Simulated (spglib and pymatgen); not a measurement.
A powder of TiCl3 is trigonal.

Simulated powder pattern, Cu Kα1, λ = 1.54056 Å (kinematic, ideal powder, no thermal factors, no anomalous dispersion; the 18 strongest lines at most, above 1 %, up to 2θ = 90°):

```
2θ (°)  I/Imax (%)
------  ----------
14.10           63
16.73          7.1
18.17           31
21.95          4.6
27.14          5.1
28.42          7.8
32.56          100
40.28          4.2
41.19           52
51.77           26
53.00           26
53.93          9.8
58.80          4.5
62.50           12
68.20          9.4
77.25          7.3
82.13          9.3
85.38          9.6
```

Assign Miller indices and find the cell.

Centring P, a = 6.113 Å, b = 6.113 Å, c = 12.554 Å, α = 90.00°, β = 90.00°, γ = 120.00°. Lines: 14.10° (0002), 16.73° (1 0 -1 0), 18.17° (1 0 -1 1), 21.95° (1 0 -1 2), 27.14° (1 0 -1 3), 28.42° (0004), 32.56° (1 1 -2 2)+(2 -1 -1 2), 40.28° (2 0 -2 3), 41.19° (1 1 -2 4)+(2 -1 -1 4), 51.77° (3 0 -3 0), 53.00° (2 -1 -1 6)+(1 1 -2 6), 53.93° (3 0 -3 2)+(1 0 -1 7), 58.80° (0008), 62.50° (4 -2 -2 2)+(2 2 -4 2), 68.20° (4 -2 -2 4)+(2 2 -4 4), 77.25° (2 2 -4 6)+(2 0 -2 9), 82.13° (3 0 -3 8), 85.38° (4 1 -5 2)+(5 -1 -4 2). The structure behind the pattern has space group P-31c (No. 163); the lines alone need not fix it.

Structure: Materials Project mp-567330, relaxed with DFT. Analysis: spglib and pymatgen, 0.01 Å.
